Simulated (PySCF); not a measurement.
Gas-phase reaction: 4 AlH3.NH3 + 2 AlH → 3 Al2H6 + 4 NH2

Method: PySCF energies plus ideal-gas RRHO corrections (1 bar). † marks an energy on the PBE0/def2-TZVP geometry and frequencies; other levels use their own. MP2 and CCSD(T) freeze the core. 6-31G* has spherical d functions here. Open shells (unrestricted): NH2 (multiplicity 2); the rest are closed-shell singlets. B3LYP is the form with VWN-RPA correlation. Adducts (AlH3.NH3) have no counterpoise correction, and HF, PBE, BLYP, B3LYP and PBE0 lack dispersion. AlH3.NH3, Al2H6: computed as isolated molecules; such fragments, hydroxides, amides, oligomers or adducts are transient or little studied in the gas. MP2 isn't extrapolated to the basis-set limit. CCSD(T) isn't extrapolated to the basis-set limit.

| level | ΔH°(298 K), kJ |
|---|---|
| B3LYP/6-31G* | 725 |
| BLYP/def2-TZVP† | … |
| CCSD(T)/def2-SVP† | 724 |
| M06-2X/def2-TZVP† | 735 |
| MP2/def2-SVP† | … |
| PBE/def2-SVP | 759 |
| PBE/def2-TZVP† | 689 |
| PBE0/def2-TZVP | 665 |
| LDA/def2-TZVP† | 865 |
| ωB97M-V/def2-TZVP† | … |
| ωB97X-V/def2-TZVP† | … |

Question: Complete the blanks.

Answer: 
- BLYP/def2-TZVP†, ΔH°(298 K), kJ: 669
- MP2/def2-SVP†, ΔH°(298 K), kJ: 775
- ωB97M-V/def2-TZVP†, ΔH°(298 K), kJ: 725
- ωB97X-V/def2-TZVP†, ΔH°(298 K), kJ: 676
